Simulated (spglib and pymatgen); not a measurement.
# EuCuGe in Pnma

```cif
data_Cu12Eu12Ge12
_chemical_formula_sum 'Eu12 Cu12 Ge12'
_space_group_name_H-M_alt 'Pnma'
_space_group_IT_number 62
_space_group_name_Hall '-P 2ac 2n'
_cell_length_a 22.47917
_cell_length_b 4.50096
_cell_length_c 7.63756
_cell_angle_alpha 90.000
_cell_angle_beta 90.000
_cell_angle_gamma 90.000
loop_
_space_group_symop_operation_xyz
  'x, y, z'
  '-x, -y, -z'
  '-x+1/2, -y, z+1/2'
  'x+1/2, y, -z+1/2'
  'x+1/2, -y+1/2, -z+1/2'
  '-x+1/2, y+1/2, z+1/2'
  '-x, y+1/2, -z'
  'x, -y+1/2, z'
loop_
_atom_site_label
_atom_site_type_symbol
_atom_site_symmetry_multiplicity
_atom_site_Wyckoff_symbol
_atom_site_fract_x
_atom_site_fract_y
_atom_site_fract_z
_atom_site_occupancy
Eu1 Eu 4 c 0.00200 0.25000 0.78580 1
Eu2 Eu 4 c 0.16620 0.25000 0.70690 1
Eu3 Eu 4 c 0.16680 0.75000 0.29410 1
Cu1 Cu 4 c 0.09730 0.25000 0.08390 1
Cu2 Cu 4 c 0.23570 0.25000 0.08690 1
Cu3 Cu 4 c 0.43600 0.25000 0.08000 1
Ge1 Ge 4 c 0.27050 0.25000 0.41850 1
Ge2 Ge 4 c 0.06910 0.25000 0.40840 1
Ge3 Ge 4 c 0.39750 0.25000 0.41520 1
```

Decompose the zone-centre vibrations into irreducible representations and say which are IR or Raman active.

Point group mmm, 36 atoms in the primitive cell, 108 modes. Γ = 18Ag + 9B1g + 18B2g + 9B3g + 9Au + 18B1u + 9B2u + 18B3u. Acoustic: B1u + B2u + B3u. IR active: 17B1u + 8B2u + 17B3u. Raman active: 18Ag + 9B1g + 18B2g + 9B3g. Silent: 9Au. (Labels as in phonopy's character tables, standard setting.)

State what symmetry allows for the dielectric, piezoelectric and elastic tensors.


```
Quantity                                                                                Value
------------------------  -------------------------------------------------------------------
Point group                                                                               mmm
Centre of inversion                                                                       yes
Chiral (Sohncke) group                                                                     no
Spontaneous polarisation                                                            forbidden
Dielectric tensor                                       3 independent; non-zero ε11, ε22, ε33
Piezoelectric tensor                                                                 all zero
Elastic tensor            9 independent; non-zero C11, C12, C13, C22, C23, C33, C44, C55, C66
```

(Cartesian frame: a along x, b in the xy plane; Voigt indices.)

Structure: Materials Project mp-1198564, relaxed with DFT. Analysis: spglib and pymatgen, 0.01 Å.
